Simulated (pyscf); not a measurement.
# Four-centre exchange: Cl–GeH(Cl)–Cl + NH₃ → H₂N–Ge(Cl)(Cl)–Cl + H₂

Gas phase, singlet surface, charge 0. Bonds broken: Ge2–H5, N6–H7. Bonds formed: Ge2–N6, H5–H7. PySCF, gas phase, ωB97X-D3(BJ)/def2-SVP geometries.

Transition state (Å):

```xyz
9

Cl     1.0433     2.0100    -0.1382
Ge     0.0344     0.0756    -0.1302
Cl     1.7467    -1.1953     0.0518
Cl    -1.0612     0.2594    -1.9595
H     -1.0197    -1.4607     0.2305
N     -0.9914     0.3536     1.5013
H     -1.2754    -0.8248     1.0449
H     -0.4236     0.4710     2.3454
H     -1.6693     1.1196     1.4526
```

One imaginary mode, 1635i cm⁻¹; descent along it reached the two sides named, in the forms told below.

| bond | change | reactant side (Å) | saddle | product side |
|---|---|---|---|---|
| Ge2–H5 | breaks | 1.517 | 1.898 | 4.0 |
| N6–H7 | breaks | 1.024 | 1.295 | 2.7 |
| Ge2–N6 | forms | 2.7 | 1.947 | 1.797 |
| H5–H7 | forms | 3.1 | 1.064 | 0.761 |

Electronic energies relative to the separated reactants (eV):

```
level                   barrier  reaction energy  reverse barrier
----------------------  -------  ---------------  ---------------
ωB97X-D3(BJ)/def2-TZVP     1.92            -0.04             1.96
PBE/def2-TZVP              1.73            +0.08             1.65
r²SCAN/def2-TZVP           1.78            -0.01             1.79
B3LYP-D3(BJ)/def2-TZVP     1.91            +0.02             1.89
PBE0-D3(BJ)/def2-TZVP      1.79            +0.04             1.76
M06-2X/def2-TZVP           1.86            -0.15             2.02
ωB97M-D3(BJ)/def2-TZVP     1.97            +0.03             1.94
HF/def2-TZVP               2.82            +0.14             2.69
```

With ωB97M-D3(BJ)/def2-TZVP energies and thermal terms (ideal gas, 1 atm, RRHO with modes under 100 cm⁻¹ raised to 100, one conformer, R ln 2 for rigid chiral ones), in eV:

```tsv
T (K)	ΔH‡	ΔG‡	ΔH	ΔG
298	1.86	2.30	-0.11	-0.06
600	1.88	2.74	-0.05	-0.04
900	1.92	3.16	0.00	-0.05
1200	1.96	3.56	+0.04	-0.07
```

On the reactant side the descent ends in a complex (not fully relaxed), 0.26 eV under the separated species and 2.19 eV under the saddle at ωB97X-D3(BJ)/def2-TZVP. At the saddle there is also a short Ge–H contact that neither side keeps. This is the saddle that the search found; another between the same sides may lie lower. Elements up to Kr have no core potential and no relativistic terms here.
